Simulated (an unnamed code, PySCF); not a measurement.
Breaking a bond: FBe (cation, charge +1), lowest singlet found (which spin is the ground state isn't settled by this scan).

Levels of theory: UCCSDT(Q) = CCSDT(Q) on UHF/cc-pVDZ, frozen core in the unnamed code; RHF/3-21G = restricted Hartree-Fock/3-21G in PySCF; UKS-B3LYP = unrestricted B3LYP/cc-pVDZ run with the unnamed code.

Energies are in kcal/mol, each relative to the lowest point of its own curve between 1.20 and 1.66 Å, where full CI is lowest.

```
R / Å  UCCSDT(Q)  RHF/3-21G  UKS-B3LYP
-----  ---------  ---------  ---------
1.11        55.7       53.6       50.8
1.20        20.2       16.5       17.2
1.27         6.3        3.5        4.6
1.32         1.5        0.0        0.6
1.39         0.0        0.9        0.0
1.44         1.7        4.6        2.2
1.49         5.0       10.0        6.1
1.53         8.6       15.2       10.1
1.59        15.2       24.2       17.2
1.66        24.2       35.7       26.6
1.74        35.2       49.5       38.1
1.83        48.0       65.3       51.5
1.92        60.3       80.7       64.6
2.07           —      104.7       85.0
2.22           —      126.1      101.5
2.44           —      152.3      115.9
2.69           —      175.8      123.4
```

At the longest distance, 2.69 Å, RHF/3-21G lies highest above its minimum (175.8 kcal/mol) and UKS-B3LYP lowest (123.4 kcal/mol).

Dashes: no converged value, or the column stops at the first point that the program doubted or that broke a chosen test of continuity, which isn't proof of a fault.

The scan ran from 1.11 to 5.19 Å; beyond the distances shown full CI changes its symmetry label. The unrestricted solution behind UCCSDT(Q) changes between 1.92 and 2.07 Å, which can leave a kink. The unrestricted determinant behind UCCSDT(Q) is spin-contaminated at 1.92 to 2.69 Å (<S²> up to 1.0, against 0.00 for a pure singlet). The restricted form behind RHF/3-21G keeps the bonding electrons paired and can't separate into open-shell fragments. The unrestricted determinant behind UKS-B3LYP is spin-contaminated at 2.22 to 2.69 Å (<S²> up to 0.9, against 0.00 for a pure singlet).
